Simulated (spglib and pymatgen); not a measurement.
Space group Immm (No. 71); a = 4.377 Å, b = 8.917 Å, c = 13.101 Å, α = β = γ = 90.00°

```
atom  site  symmetry       x       y       z
----  ----  --------  ------  ------  ------
Yb      2a       mmm  0.0000  0.0000  0.0000
Yb      4i       mm2  0.0000  0.0000  0.2956
Zn      2d       mmm  0.0000  0.5000  0.0000
Zn      4h       m2m  0.0000  0.1846  0.5000
Zn      8l       m..  0.0000  0.3570  0.3371
Zn      8l       m..  0.0000  0.2883  0.1341
```

In the conventional cell, repeated periodically, the Zn atom at (0.0000, 0.5000, 0.0000) of the first cell is removed; no atom relaxes.

Problem. What space group results, and how do the sites split?

Solution. Orthorhombic, point group mmm (order 8, from 8), Pearson symbol oP27. Sites in one of the equivalent settings:

Space group Pmmm (No. 47); a = 4.3771 Å, b = 8.9173 Å, c = 13.1009 Å, α = β = γ = 90.00°

```csv
atom,site,symmetry,x,y,z
Yb,1a,mmm,0.0000,0.0000,0.0000
Yb,2t,mm2,0.5000,0.5000,0.2044
Zn,2o,m2m,0.5000,0.3154,0.0000
Zn,4u,m..,0.0000,0.3570,0.3371
Zn,4u,m..,0.0000,0.2883,0.1341
Yb,1h,mmm,0.5000,0.5000,0.5000
Yb,2q,mm2,0.0000,0.0000,0.2956
Zn,1d,mmm,0.5000,0.0000,0.5000
Zn,2n,m2m,0.0000,0.1846,0.5000
Zn,4v,m..,0.5000,0.1430,0.1629
Zn,4v,m..,0.5000,0.2117,0.3659
```

Coordinates from mp-1104142 of the Materials Project (computed, not measured). Analysis: spglib and pymatgen, 0.01 Å.
